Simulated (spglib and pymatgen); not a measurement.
Space group P-3m1 (No. 164); a = b = 4.736 Å, c = 7.845 Å, α = β = 90.00°, γ = 120.00°

| atom | site | symmetry | x | y | z |
|---|---|---|---|---|---|
| Ti | 2d | 3m. | 0.3333 | 0.6667 | 0.0613 |
| Nb | 2d | 3m. | 0.3333 | 0.6667 | 0.4290 |
| Fe | 1b | -3m. | 0.0000 | 0.0000 | 0.5000 |
| Fe | 1a | -3m. | 0.0000 | 0.0000 | 0.0000 |
| Fe | 6i | .m. | 0.3406 | 0.1703 | 0.2472 |

In the conventional cell, repeated periodically, the Fe atom at (0.3406, 0.1703, 0.2472) of the first cell is removed; no atom relaxes.

Question: Give the symmetry of the changed crystal and its independent sites.

Answer: Monoclinic, point group m (order 2, from 12), Pearson symbol mS22. (No energy is implied.) Sites in one of the equivalent settings:

Space group Cm (No. 8); a = 8.203 Å, b = 4.736 Å, c = 7.845 Å, α = β = γ = 90.00°

```csv
atom,site,symmetry,x,y,z
Ti,2a,m,0.3333,0.0000,0.9387
Ti,2a,m,0.1667,0.5000,0.0613
Nb,2a,m,0.1667,0.5000,0.4290
Nb,2a,m,0.3333,0.0000,0.5710
Fe,2a,m,0.5000,0.5000,0.5000
Fe,2a,m,0.0000,0.0000,0.0000
Fe,4b,1,0.4149,0.2446,0.2472
Fe,4b,1,0.0851,0.2554,0.7528
Fe,2a,m,0.3297,0.5000,0.7528
```

Coordinates from mp-1216848 of the Materials Project (computed, not measured). (spglib and pymatgen; tolerance 0.01 Å.)
